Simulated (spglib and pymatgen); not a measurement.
```yaml
crystal:
  lattice:
    - [6.15560, 0.00000, 0.00000]
    - [-3.07780, 5.33091, 0.00000]
    - [0.00000, 0.00000, 15.93394]
  atoms:
    - { symbol: K, position: [0.33333, 0.66667, 0.95851] }
    - { symbol: K, position: [0.66667, 0.33333, 0.04149] }
    - { symbol: K, position: [0.66667, 0.33333, 0.45851] }
    - { symbol: K, position: [0.33333, 0.66667, 0.54149] }
    - { symbol: K, position: [0.33333, 0.66667, 0.25000] }
    - { symbol: K, position: [0.66667, 0.33333, 0.75000] }
    - { symbol: Mo, position: [0.00000, 0.00000, 0.86962] }
    - { symbol: Mo, position: [0.00000, 0.00000, 0.13038] }
    - { symbol: Mo, position: [0.00000, 0.00000, 0.36962] }
    - { symbol: Mo, position: [0.00000, 0.00000, 0.63038] }
    - { symbol: Br, position: [0.33333, 0.66667, 0.75000] }
    - { symbol: Br, position: [0.66667, 0.33333, 0.25000] }
    - { symbol: O, position: [0.15550, 0.31100, 0.09180] }
    - { symbol: O, position: [0.84450, 0.68900, 0.90820] }
    - { symbol: O, position: [0.84450, 0.15550, 0.59180] }
    - { symbol: O, position: [0.15550, 0.84450, 0.40820] }
    - { symbol: O, position: [0.68900, 0.84450, 0.09180] }
    - { symbol: O, position: [0.31100, 0.15550, 0.90820] }
    - { symbol: O, position: [0.84450, 0.68900, 0.59180] }
    - { symbol: O, position: [0.15550, 0.31100, 0.40820] }
    - { symbol: O, position: [0.15550, 0.84450, 0.09180] }
    - { symbol: O, position: [0.84450, 0.15550, 0.90820] }
    - { symbol: O, position: [0.31100, 0.15550, 0.59180] }
    - { symbol: O, position: [0.68900, 0.84450, 0.40820] }
    - { symbol: O, position: [0.00000, 0.00000, 0.25000] }
    - { symbol: O, position: [0.00000, 0.00000, 0.75000] }
```

Question: Convert this structure to an XYZ file.

Answer: 
```xyz
26
Lattice="6.1556 0.0000 0.0000 -3.0778 5.3309 0.0000 0.0000 0.0000 15.9339" Properties=species:S:1:pos:R:3 pbc="T T T"
K      0.0000     3.5539    15.2728
K      3.0778     1.7770     0.6611
K      3.0778     1.7770     7.3059
K      0.0000     3.5539     8.6281
K      0.0000     3.5539     3.9835
K      3.0778     1.7770    11.9505
Mo     0.0000     0.0000    13.8565
Mo     0.0000     0.0000     2.0775
Mo     0.0000     0.0000     5.8895
Mo     0.0000     0.0000    10.0444
Br     0.0000     3.5539    11.9505
Br     3.0778     1.7770     3.9835
O      0.0000     1.6579     1.4627
O      3.0778     3.6730    14.4712
O      4.7198     0.8290     9.4297
O     -1.6420     4.5020     6.5042
O      1.6420     4.5020     1.4627
O      1.4358     0.8290    14.4712
O      3.0778     3.6730     9.4297
O      0.0000     1.6579     6.5042
O     -1.6420     4.5020     1.4627
O      4.7198     0.8290    14.4712
O      1.4358     0.8290     9.4297
O      1.6420     4.5020     6.5042
O      0.0000     0.0000     3.9835
O      0.0000     0.0000    11.9505
```

The structure is the DFT-relaxed one (GGA, GGA+U or r2SCAN) of Materials Project entry mp-557902. Analysis: spglib and pymatgen, 0.01 Å.
